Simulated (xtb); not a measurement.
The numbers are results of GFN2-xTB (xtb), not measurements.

```
xtb start.xyz --ohess tight --gfn 2 --chrg 0 --uhf 0 --iterations 400

# start.xyz
6

Cl     1.660463     1.223545    -0.033493
C      0.665925    -0.160359    -0.201782
C     -0.665552    -0.159455    -0.224257
Cl    -1.663325     1.225800    -0.089600
H      1.252551    -1.065614    -0.290889
H     -1.250063    -1.063916    -0.333133
```

Output:

```
[...]
   2    -14.4672870 -0.716991E-10  0.310E-04    4.20     131.6  T
   3    -14.4672870 -0.207729E-09  0.224E-04    4.20     182.5  T

   *** convergence criteria satisfied after 3 iterations ***

         #    Occupation            Energy/Eh            Energy/eV
      -------------------------------------------------------------
         1        2.0000           -1.0662545             -29.0143
       ...           ...                  ...                  ...
         6        2.0000           -0.5291541             -14.3990
         7        2.0000           -0.5062667             -13.7762
         8        2.0000           -0.4926742             -13.4063
         9        2.0000           -0.4538095             -12.3488
        10        2.0000           -0.4308647             -11.7244
        11        2.0000           -0.4290723             -11.6757
        12        2.0000           -0.4045691             -11.0089 (HOMO)
        13                         -0.2501411              -6.8067 (LUMO)
        14                         -0.1562044              -4.2505
        15                         -0.1403925              -3.8203
        16                          0.0011026               0.0300
        17                          0.0015304               0.0416
       ...                                ...                  ...
        28                          0.5640862              15.3496
      -------------------------------------------------------------
                  HL-Gap            0.1544280 Eh            4.2022 eV
             Fermi-level           -0.3273551 Eh           -8.9078 eV


         :::::::::::::::::::::::::::::::::::::::::::::::::::::
         ::                     SUMMARY                     ::
         :::::::::::::::::::::::::::::::::::::::::::::::::::::
         :: total energy             -14.366865147620 Eh    ::
         :: gradient norm              0.000057683384 Eh/a0 ::
         :: HOMO-LUMO gap              4.202198791609 eV    ::
         ::.................................................::
         :: SCC energy               -14.467286455072 Eh    ::
         :: -> isotropic ES            0.006700640763 Eh    ::
         :: -> anisotropic ES          0.000144914504 Eh    ::
         :: -> anisotropic XC          0.004562906605 Eh    ::
         :: -> dispersion             -0.003784769093 Eh    ::
         :: repulsion energy           0.100421307452 Eh    ::
         :: add. restraining           0.000000000000 Eh    ::
         :: total charge              -0.000000000000 e     ::
         :::::::::::::::::::::::::::::::::::::::::::::::::::::

           -------------------------------------------------
          |                Numerical Hessian                |
           -------------------------------------------------
step length          :   0.00500
SCC accuracy         :   0.30000
Hessian scale factor :   1.00000
frozen atoms in %    :   0.00000    0
RMS gradient         :   0.00006
estimated CPU  time      0.00 min
estimated wall time      0.00 min

writing file <hessian>.

 projected vibrational frequencies (cm⁻¹)
eigval :       -0.00    -0.00    -0.00     0.00     0.00     0.00
eigval :      141.90   369.02   522.74   696.22   733.81   802.49
eigval :      803.69  1145.74  1210.92  1620.24  3073.13  3086.00
           -------------------------------------------------
          |                Property Printout                |
           -------------------------------------------------

    * Orbital Energies and Occupations

         #    Occupation            Energy/Eh            Energy/eV
      -------------------------------------------------------------
         1        2.0000           -1.0662551             -29.0143
         2        2.0000           -1.0653992             -28.9910
         3        2.0000           -0.6665321             -18.1373
         4        2.0000           -0.5940218             -16.1642
         5        2.0000           -0.5597559             -15.2317
         6        2.0000           -0.5291557             -14.3991
         7        2.0000           -0.5062679             -13.7763
         8        2.0000           -0.4926760             -13.4064
         9        2.0000           -0.4538104             -12.3488
        10        2.0000           -0.4308660             -11.7245
        11        2.0000           -0.4290738             -11.6757
        12        2.0000           -0.4045708             -11.0089 (HOMO)
        13                         -0.2501433              -6.8067 (LUMO)
        14                         -0.1562081              -4.2506
        15                         -0.1403960              -3.8204
        16                          0.0011014               0.0300
        17                          0.0015293               0.0416
        18                          0.0083253               0.2265
        19                          0.0084067               0.2288
        20                          0.0085443               0.2325
        21                          0.0086824               0.2363
        22                          0.0146639               0.3990
        23                          0.0240499               0.6544
       ...                                ...                  ...
        28                          0.5640843              15.3495
      -------------------------------------------------------------
                  HL-Gap            0.1544275 Eh            4.2022 eV
             Fermi-level           -0.3273571 Eh           -8.9078 eV

     #   Z          covCN         q      C6AA      α(0)
     1  17 Cl       0.944    -0.122   102.946    15.523
     2   6 C        2.841     0.036    27.188     8.545
     3   6 C        2.841     0.036    27.188     8.545
     4  17 Cl       0.944    -0.122   102.946    15.523
     5   1 H        0.926     0.086     1.920     2.167
     6   1 H        0.926     0.086     1.920     2.167

 Mol. C6AA /au·bohr⁶  :       1121.146282
 Mol. C8AA /au·bohr⁸  :      38710.261511
 Mol. α(0) /au        :         52.469120

Wiberg/Mayer (AO) data.
largest (>0.10) Wiberg bond orders for each atom

 ---------------------------------------------------------------------------
     #   Z sym  total        # sym  WBO       # sym  WBO       # sym  WBO
 ---------------------------------------------------------------------------
     1  17 Cl   1.169 --     2 C    1.022
     2   6 C    3.925 --     3 C    1.845     1 Cl   1.022     5 H    0.957
     3   6 C    3.925 --     2 C    1.845     4 Cl   1.022     6 H    0.957
     4  17 Cl   1.169 --     3 C    1.022
     5   1 H    0.993 --     2 C    0.957
     6   1 H    0.993 --     3 C    0.957
 ---------------------------------------------------------------------------

Topologies differ in total number of bonds
Writing topology from bond orders to xtbtopo.mol

molecular dipole:
                 x           y           z       tot (Debye)
 q only:        0.001      -0.948      -0.104
   full:        0.001      -0.736      -0.081       1.882
molecular quadrupole (traceless):
                xx          xy          yy          xz          yz          zz
 q only:       -0.938       0.002      -0.058      -0.031       0.421       0.995
  q+dip:       -0.267      -0.001       0.485       0.000       0.496      -0.218
   full:       -1.003      -0.001       0.985      -0.016       0.525       0.018

           -------------------------------------------------
          |                Geometry Summary                 |
           -------------------------------------------------

      molecular mass/u    :       96.9432285
   center of mass at/Å    :       -0.0009884       0.8491001      -0.1026356
  moments of inertia/u·Å² :        0.4421090E+02   0.1977578E+03   0.2419687E+03
rotational constants/cm⁻¹ :        0.3813004E+00   0.8524381E-01   0.6966864E-01

 * 5 selected distances

     #   Z          #   Z                                           value/Å
     1  17 Cl       2   6 C                                       1.7124940
     2   6 C        3   6 C                                       1.3249817
     3   6 C        4  17 Cl                                      1.7124958 (max)
     2   6 C        5   1 H                                       1.0782576 (min)
     3   6 C        6   1 H                                       1.0782579

 * 3 distinct bonds (by element types)

   Z      Z             #   av. dist./Å        max./Å        min./Å
   1 H    6 C           2     1.0782577     1.0782579     1.0782576
   6 C    6 C           1     1.3249817     1.3249817     1.3249817
   6 C   17 Cl          2     1.7124949     1.7124958     1.7124940

           -------------------------------------------------
          |               Frequency Printout                |
           -------------------------------------------------
 projected vibrational frequencies (cm⁻¹)
eigval :       -0.00    -0.00    -0.00     0.00     0.00     0.00
eigval :      141.90   369.02   522.74   696.22   733.81   802.49
eigval :      803.69  1145.74  1210.92  1620.24  3073.13  3086.00
 reduced masses (amu)
   1: 13.13   2: 30.24   3: 34.14   4: 33.80   5: 30.19   6: 25.63   7: 33.63   8: 11.86
Molecule has the following symmetry elements: (C2) 2*(sigma)
It seems to be the C2v point group
   9: 18.81  10: 19.34  11:  3.35  12:  4.31  13: 12.22  14:  1.42  15:  3.36  16: 11.71
  17:  1.77  18:  1.91
 IR intensities (km·mol⁻¹)
   1:  2.42   2:  0.35   3:  0.37   4:  0.71   5:  0.10   6:  0.15   7:  0.36   8:  0.00
   9:  3.67  10:  3.93  11: 37.44  12:  2.08  13: 13.98  14:  2.39  15: 61.71  16: 21.33
  17:  2.89  18:  0.58
 Raman intensities (Ä⁴*amu⁻¹)
   1:  0.00   2:  0.00   3:  0.00   4:  0.00   5:  0.00   6:  0.00   7:  0.00   8:  0.00
   9:  0.00  10:  0.00  11:  0.00  12:  0.00  13:  0.00  14:  0.00  15:  0.00  16:  0.00
  17:  0.00  18:  0.00
 output can be read by thermo (or use thermo option).
 writing <g98.out> molden fake output.
 recommended (thermochemical) frequency scaling factor: 1.0
           -------------------------------------------------
          |             Thermodynamic Functions             |
           -------------------------------------------------

c2v symmetry found (for desy threshold:  0.10E+00) used in thermo

          ...................................................
          :                      SETUP                      :
          :.................................................:
          :  # frequencies                          12      :
          :  # imaginary freq.                       0      :
          :  linear?                             false      :
          :  only rotor calc.                    false      :
          :  symmetry                              c2v      :
          :  rotational number                       2      :
          :  scaling factor                  1.0000000      :
          :  rotor cutoff                   50.0000000 cm⁻¹ :
          :  imag. cutoff                  -20.0000000 cm⁻¹ :
          :.................................................:

    mode    ω/cm⁻¹     T·S(HO)/kcal·mol⁻¹    T·S(FR)/kcal·mol⁻¹   T·S(vib)
   ------------------------------------------------------------------------
       1    141.90    -0.82827 ( 98.48%)    -0.74731 (  1.52%)    -0.82704
   ------------------------------------------------------------------------

   temp. (K)  partition function   enthalpy   heat capacity  entropy
                                   cal/mol     cal/K/mol   cal/K/mol   J/K/mol
 298.15  VIB   2.96                 1013.397      8.017      5.549
         ROT  0.556E+05              888.752      2.981     24.692
         INT  0.164E+06             1902.149     10.998     30.241
         TR   0.923E+27             1481.254      4.968     39.607
         TOT                        3383.4034    15.9659    69.8482   292.2449

       T/K    H(0)-H(T)+PV         H(T)/Eh          T*S/Eh         G(T)/Eh
   ------------------------------------------------------------------------
    298.15    0.539180E-02    0.377552E-01    0.331871E-01    0.456809E-02
   ------------------------------------------------------------------------

         :::::::::::::::::::::::::::::::::::::::::::::::::::::
         ::                  THERMODYNAMIC                  ::
         :::::::::::::::::::::::::::::::::::::::::::::::::::::
         :: total free energy         -14.362297055487 Eh   ::
         ::.................................................::
         :: total energy              -14.366865147758 Eh   ::
         :: zero point energy           0.032363437978 Eh   ::
         :: G(RRHO) w/o ZPVE           -0.027795345707 Eh   ::
         :: G(RRHO) contrib.            0.004568092271 Eh   ::
         :::::::::::::::::::::::::::::::::::::::::::::::::::::

optimized geometry written to: xtbopt.xyz

           -------------------------------------------------
          | TOTAL ENERGY              -14.366865147758 Eh   |
          | TOTAL ENTHALPY            -14.329109913336 Eh   |
          | TOTAL FREE ENERGY         -14.362297055487 Eh   |
          | GRADIENT NORM               0.000058006199 Eh/α |
          | HOMO-LUMO GAP               4.202186394101 eV   |
           -------------------------------------------------

------------------------------------------------------------------------
```

Cost: roughly 0.26 core-seconds.
